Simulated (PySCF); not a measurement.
Gas-phase reaction: MoO₃ + 3 F₂ ⇌ MoF₆ + 3 O

Energies from PySCF (xtb for GFN2), thermal terms from the rigid-rotor harmonic-oscillator model, ideal gas at 1 bar. † marks an energy on the PBE0/def2-TZVP geometry and frequencies; other levels use their own. CCSD(T) freezes the core. Open shells (unrestricted): O (multiplicity 3); the rest are closed-shell singlets. GFN2 has no spin-polarisation term. Spin-orbit splitting is ignored; it lowers the true energy and changes the entropy of O. Mo: scalar-relativistic def2 core potential, no spin-orbit coupling. CCSD(T) isn't extrapolated to the basis-set limit. Strong static correlation: MoO₃. Warning, large T1 diagnostic: MoF₆, MoO₃ (CCSD(T)/def2-SVP†).

```json
[
 {"level": "BLYP/def2-TZVP†", "ΔH°(298 K), kJ": "-405"},
 {"level": "CCSD(T)/def2-SVP†", "ΔH°(298 K), kJ": "(withheld)"},
 {"level": "GFN2-xTB", "ΔH°(298 K), kJ": "199"},
 {"level": "M06-2X/def2-TZVP†", "ΔH°(298 K), kJ": "-529"},
 {"level": "PBE0/def2-QZVP†", "ΔH°(298 K), kJ": "(withheld)"},
 {"level": "PBE0/def2-TZVP", "ΔH°(298 K), kJ": "(withheld)"},
 {"level": "r2SCAN/def2-TZVP†", "ΔH°(298 K), kJ": "-560"},
 {"level": "ωB97M-V/def2-TZVP†", "ΔH°(298 K), kJ": "(withheld)"}
]
```

Task: Some entries are withheld; supply them.

Result: 
- CCSD(T)/def2-SVP†, ΔH°(298 K), kJ: -555
- PBE0/def2-QZVP†, ΔH°(298 K), kJ: -568
- PBE0/def2-TZVP, ΔH°(298 K), kJ: -534
- ωB97M-V/def2-TZVP†, ΔH°(298 K), kJ: -535
